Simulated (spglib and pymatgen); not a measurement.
Space group P6₃ (No. 173); a = b = 13.400 Å, c = 5.929 Å, α = β = 90.00°, γ = 120.00°

```json
[
 {"atom": "K", "site": "6c", "symmetry": "1", "x": "0.6433", "y": "0.0009", "z": "0.0217"},
 {"atom": "Ti", "site": "2b", "symmetry": "3..", "x": "0.6667", "y": "0.3333", "z": "0.3022"},
 {"atom": "Ti", "site": "2b", "symmetry": "3..", "x": "0.3333", "y": "0.6667", "z": "0.2411"},
 {"atom": "Ti", "site": "2a", "symmetry": "3..", "x": "0.0000", "y": "0.0000", "z": "0.0172"},
 {"atom": "Br", "site": "6c", "symmetry": "1", "x": "0.1620", "y": "0.4941", "z": "0.0208"},
 {"atom": "Br", "site": "6c", "symmetry": "1", "x": "0.5043", "y": "0.1719", "z": "0.0224"},
 {"atom": "Br", "site": "6c", "symmetry": "1", "x": "0.0951", "y": "0.1914", "z": "0.2674"}
]
```

Generate every atomic position in the conventional cell.

30 atoms, in fractional coordinates:

```json
[
 {"atom": "K", "x": "0.0009", "y": "0.3576", "z": "0.5217"},
 {"atom": "K", "x": "0.3567", "y": "0.9991", "z": "0.5217"},
 {"atom": "K", "x": "0.3576", "y": "0.3567", "z": "0.0217"},
 {"atom": "K", "x": "0.6424", "y": "0.6433", "z": "0.5217"},
 {"atom": "K", "x": "0.6433", "y": "0.0009", "z": "0.0217"},
 {"atom": "K", "x": "0.9991", "y": "0.6424", "z": "0.0217"},
 {"atom": "Ti", "x": "0.3333", "y": "0.6667", "z": "0.8022"},
 {"atom": "Ti", "x": "0.6667", "y": "0.3333", "z": "0.3022"},
 {"atom": "Ti", "x": "0.3333", "y": "0.6667", "z": "0.2411"},
 {"atom": "Ti", "x": "0.6667", "y": "0.3333", "z": "0.7411"},
 {"atom": "Ti", "x": "0.0000", "y": "0.0000", "z": "0.0172"},
 {"atom": "Ti", "x": "0.0000", "y": "0.0000", "z": "0.5172"},
 {"atom": "Br", "x": "0.1620", "y": "0.4941", "z": "0.0208"},
 {"atom": "Br", "x": "0.3321", "y": "0.8380", "z": "0.0208"},
 {"atom": "Br", "x": "0.4941", "y": "0.3321", "z": "0.5208"},
 {"atom": "Br", "x": "0.5059", "y": "0.6679", "z": "0.0208"},
 {"atom": "Br", "x": "0.6679", "y": "0.1620", "z": "0.5208"},
 {"atom": "Br", "x": "0.8380", "y": "0.5059", "z": "0.5208"},
 {"atom": "Br", "x": "0.1719", "y": "0.6676", "z": "0.5224"},
 {"atom": "Br", "x": "0.3324", "y": "0.5043", "z": "0.5224"},
 {"atom": "Br", "x": "0.4957", "y": "0.8281", "z": "0.5224"},
 {"atom": "Br", "x": "0.5043", "y": "0.1719", "z": "0.0224"},
 {"atom": "Br", "x": "0.6676", "y": "0.4957", "z": "0.0224"},
 {"atom": "Br", "x": "0.8281", "y": "0.3324", "z": "0.0224"},
 {"atom": "Br", "x": "0.0951", "y": "0.1914", "z": "0.2674"},
 {"atom": "Br", "x": "0.0963", "y": "0.9049", "z": "0.2674"},
 {"atom": "Br", "x": "0.1914", "y": "0.0963", "z": "0.7674"},
 {"atom": "Br", "x": "0.8086", "y": "0.9037", "z": "0.2674"},
 {"atom": "Br", "x": "0.9037", "y": "0.0951", "z": "0.7674"},
 {"atom": "Br", "x": "0.9049", "y": "0.8086", "z": "0.7674"}
]
```

Structure: Materials Project mp-567718, relaxed with DFT. By spglib and pymatgen, symprec 0.01 Å.
